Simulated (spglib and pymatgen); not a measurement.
**EuZnIn3 in I4mm**

```cif
data_Eu2In6Zn2
_chemical_formula_sum 'Eu2 Zn2 In6'
_space_group_name_H-M_alt 'I4mm'
_space_group_IT_number 107
_space_group_name_Hall 'I 4 -2'
_cell_length_a 4.71445
_cell_length_b 4.71445
_cell_length_c 11.81572
_cell_angle_alpha 90.000
_cell_angle_beta 90.000
_cell_angle_gamma 90.000
loop_
_atom_site_label
_atom_site_type_symbol
_atom_site_symmetry_multiplicity
_atom_site_Wyckoff_symbol
_atom_site_fract_x
_atom_site_fract_y
_atom_site_fract_z
_atom_site_occupancy
Eu1 Eu 2 a 0.00000 0.00000 0.99650 1
Zn1 Zn 2 a 0.00000 0.00000 0.38319 1
In1 In 4 b 0.00000 0.50000 0.25896 1
In2 In 2 a 0.00000 0.00000 0.60239 1
```

Q: Do the factor-group analysis of the Γ-point phonons.

A: Point group 4mm, 5 atoms in the primitive cell, 15 modes. Γ = 4A1 + B1 + 5E. Acoustic: A1 + E. IR active: 3A1 + 4E. Raman active: 3A1 + B1 + 4E. Silent: none. (Labels as in phonopy's character tables, standard setting.)

Structure: Materials Project mp-1225768, relaxed with DFT. Worked out with spglib and pymatgen to 0.01 Å.
